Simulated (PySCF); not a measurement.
Gas-phase reaction: 2 Br2 + 2 H2O ⇌ 4 HBr + O2

Energies from PySCF (xtb for GFN2), thermal terms from the rigid-rotor harmonic-oscillator model, ideal gas at 1 bar. The comparison is the NASA 1993 polynomial table, which mixes measured and estimated data. † marks an energy on the PBE0/def2-TZVP geometry and frequencies; other levels use their own. MP2 and CCSD(T) freeze the core. 6-31G* has spherical d functions here. Open shells (unrestricted): O2 (multiplicity 3); the rest are closed-shell singlets. GFN2 has no spin-polarisation term. B3LYP is the form with VWN-RPA correlation. Br: all electrons, no relativistic terms. For this reaction the table lies outside the span of B3LYP, CCSD(T), M06-2X, MP2, PBE0, r2SCAN, ωB97M-V, ωB97X-V in their largest bases here; which side is off was not settled. MP2 isn't extrapolated to the basis-set limit. CCSD(T) isn't extrapolated to the basis-set limit.

```json
[
 {"level": "table", "ΔH°(298 K), kJ": "276.1"},
 {"level": "B3LYP/6-31G*", "ΔH°(298 K), kJ": "167.7"},
 {"level": "BLYP/def2-TZVP†", "ΔH°(298 K), kJ": "212.8"},
 {"level": "CCSD(T)/def2-SVP†", "ΔH°(298 K), kJ": "148.0"},
 {"level": "CCSD(T)/def2-TZVPP†", "ΔH°(298 K), kJ": "?"},
 {"level": "GFN2-xTB", "ΔH°(298 K), kJ": "?"},
 {"level": "HF/6-31G*", "ΔH°(298 K), kJ": "105.7"},
 {"level": "HF/def2-TZVP†", "ΔH°(298 K), kJ": "146.7"},
 {"level": "MP2/def2-SVP†", "ΔH°(298 K), kJ": "?"},
 {"level": "PBE0/def2-TZVP", "ΔH°(298 K), kJ": "?"},
 {"level": "ωB97M-V/def2-TZVP†", "ΔH°(298 K), kJ": "237.0"},
 {"level": "ωB97X-V/def2-TZVP†", "ΔH°(298 K), kJ": "211.7"}
]
```

Fill in the missing entries.


- CCSD(T)/def2-TZVPP†, ΔH°(298 K), kJ: 231.1
- GFN2-xTB, ΔH°(298 K), kJ: 561.7
- MP2/def2-SVP†, ΔH°(298 K), kJ: 156.7
- PBE0/def2-TZVP, ΔH°(298 K), kJ: 224.2
